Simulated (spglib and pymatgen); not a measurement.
**Li$_{2}$ZnBr$_{4}$ in Pnma**

Space group Pnma (No. 62); a = 13.5573 Å, b = 7.8523 Å, c = 6.4426 Å, α = β = γ = 90.00°

| atom | site | symmetry | x | y | z |
|---|---|---|---|---|---|
| Li | 4a | -1 | 0.0000 | 0.0000 | 0.0000 |
| Li | 4c | .m. | 0.2651 | 0.2500 | 0.0039 |
| Zn | 4c | .m. | 0.0875 | 0.2500 | 0.4102 |
| Br | 4c | .m. | 0.0893 | 0.2500 | 0.7801 |
| Br | 4c | .m. | 0.4248 | 0.2500 | 0.2499 |
| Br | 8d | 1 | 0.1668 | 0.0067 | 0.2497 |

Question: How many optical modes are there at Γ, of which symmetry, and which show in IR and Raman spectra?

Answer: Point group mmm, 28 atoms in the primitive cell, 84 modes. Γ = 11Ag + 7B1g + 11B2g + 7B3g + 10Au + 14B1u + 10B2u + 14B3u. Acoustic: B1u + B2u + B3u. IR active: 13B1u + 9B2u + 13B3u. Raman active: 11Ag + 7B1g + 11B2g + 7B3g. Silent: 10Au. (Labels as in phonopy's character tables, standard setting.)

The structure is the DFT-relaxed one (GGA, GGA+U or r2SCAN) of Materials Project entry mp-28829. By spglib and pymatgen, symprec 0.01 Å.
